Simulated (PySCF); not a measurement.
BHN, charge +1, multiplicity 1. Atoms are numbered in the order given.

```xyz
3

B      0.0000     0.0000     0.8155
N      0.0000     0.0000    -0.3834
H      0.0000     0.0000    -1.3933
```
Charge +1, spin multiplicity 1.

Geometry optimised at ωB97X-D3(BJ)/def2-TZVPD. The spin state was assumed, not searched. The isomer is the one that the SMILES or the coordinates give; other isomers of the formula were not compared.

Method: PBE/pcSseg-2 (PySCF).

GIAO shieldings, no solvent; atoms alike by connectivity are averaged. δ = σ(ref) − σ: ¹¹B against BF3 (σ = 83.1 ppm); ¹⁵N against NH3 (σ = 262.8 ppm); ¹H against TMS (σ = 31.47 ppm), references at their B3LYP-D3(BJ)/def2-TZVP geometries, non-relativistic.

Computed chemical shifts:
```json
[
 {"nucleus": "¹¹B", "atoms": "B1", "count": "1", "δ (ppm)": "817.7"},
 {"nucleus": "¹⁵N", "atoms": "N2", "count": "1", "δ (ppm)": "-917.0"},
 {"nucleus": "¹H", "atoms": "H3", "count": "1", "δ (ppm)": "0.70"}
]
```
